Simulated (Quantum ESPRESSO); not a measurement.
Quantum ESPRESSO is run on the (001) slab of Co (cut from a parent of space group no. 194; 4 atoms in the cell), and the run fails. The aim is a self-consistent single point with DFT, PBE, plane waves, PSlibrary PAW (PBE) pseudopotentials.

Cell that was meant: a = 2.4263 Å, b = 2.4263 Å, c = 18.0661 Å, α = 90.00°, β = 90.00°, γ = 120.00°.

Part of the input:

```fortran
/
&ELECTRONS
  conv_thr = 1.0d-10
  electron_maxstep = 2
  mixing_beta = 0.3
  mixing_mode = 'local-TF'
/
```

The program printed (abridged):

```
     Self-consistent Calculation

     iteration #  1     ecut=    50.00 Ry     beta= 0.30

     negative rho (up, down):  5.456E-07 3.770E-08

     Adding external electric field

     Computed dipole along edir(3) :
        Dipole                0.0014 Ry au,          0.0034 Debye
        Dipole field          0.0000 Ry au,

        Potential amp.       -0.0018 Ry
        Total length         32.4330 bohr

     Adding external electric field

     Computed dipole along edir(3) :
        Dipole                0.0014 Ry au,          0.0034 Debye
        Dipole field          0.0000 Ry au,

   [... lines left out ...]

        Potential amp.       -0.0038 Ry
        Total length         32.4330 bohr

     Adding external electric field

     Computed dipole along edir(3) :
        Dipole                0.0029 Ry au,          0.0074 Debye
        Dipole field          0.0001 Ry au,

        Potential amp.       -0.0038 Ry
        Total length         32.4330 bohr

     total energy              =    -648.05163553 Ry
     estimated scf accuracy    <       0.54952138 Ry

     total magnetization       =     6.37 Bohr mag/cell
     absolute magnetization    =     6.42 Bohr mag/cell
     End of self-consistent calculation

     convergence NOT achieved after   2 iterations: stopping

   JOB DONE.
```

Question: What caused this, and what should be changed?

Answer: The fault is an iteration limit that is too low. The loop is cut before its threshold is met, so whatever is printed at the end is not self-consistent. To fix it, raise the limit, or leave it to the default. The run ended unconverged after 2 iterations.

An input that runs soundly differs in these lines (not the only fix; some lines may just follow from the change or write a value another way):
```diff
-  electron_maxstep = 2
```

With that input, the run converged in 47 iterations: free energy E − TS -8818.0271 eV; Fermi level (on the code's own zero) 4.02 eV; largest force (vector length) 0.651 eV/Å; size of the cell's spin moment 6.33 μB; site moments (μB, in the program's spheres or projections) Co 1.74, Co 1.58, Co 1.76, Co 1.56 (DFT, PBE, plane waves, PSlibrary PAW (PBE) pseudopotentials).

On the sound input: the starting cell comes from a database of computed structures (which also holds hypothetical and non-ambient phases and stackings), without a prior relaxation at this level. The slab is cut from that crystal, and its faces are unrelaxed. Its lattice was rescaled in the plane by a random factor within 2.5 % of one. The magnetic order is the one reached from the typed start; others were not searched systematically.
